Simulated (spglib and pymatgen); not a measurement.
**PrMnSi in P4/nmm**

Space group P4/nmm, origin choice 1 (No. 129); a = 3.9845 Å, b = 3.9845 Å, c = 7.6473 Å, α = 90.00°, β = 90.00°, γ = 90.00°

```tsv
atom	site	symmetry	x	y	z
Pr	2c	4mm	0.0000	0.5000	0.3248
Mn	2a	-4m2	0.0000	0.0000	0.0000
Si	2c	4mm	0.5000	0.0000	0.1795
```

Task: Decompose the zone-centre vibrations into irreducible representations and say which are IR or Raman active.

Result: Point group 4/mmm, 6 atoms in the primitive cell, 18 modes. Γ = 2A1g + B1g + 3Eg + 3A2u + 3Eu. Acoustic: A2u + Eu. IR active: 2A2u + 2Eu. Raman active: 2A1g + B1g + 3Eg. Silent: none. (Labels as in phonopy's character tables, standard setting.)

Structure: Materials Project mp-20333, relaxed with DFT. By spglib and pymatgen, symprec 0.01 Å.
